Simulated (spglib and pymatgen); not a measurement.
```
LuIn2
1.0
    2.27283    -6.98984     0.00000
    2.27283     6.98984     0.00000
    0.00000     0.00000     4.55053
Lu In
2 4
Direct
  0.84449   0.15551   0.50000
  0.15551   0.84449   0.50000
  0.67585   0.32415   0.00000
  0.32415   0.67585   0.00000
  0.50000   0.50000   0.50000
  0.00000   0.00000   0.00000
```

Problem. Give the reciprocal lattice vectors (with 2π) and the volume of the Brillouin zone.

Solution. rows in 1/Å:
```
 1.3822  -0.4495   0.0000
 1.3822   0.4495   0.0000
 0.0000   0.0000   1.3808
```

Zone volume 1.716 Å⁻³.

Problem. How many irreducible k-points remain of a Γ-centred 6×6×6 mesh, with time reversal?

Solution. 52 of 216.

The structure is the DFT-relaxed one (GGA, GGA+U or r2SCAN) of Materials Project entry mp-1206287. Analysis: spglib and pymatgen, 0.01 Å.
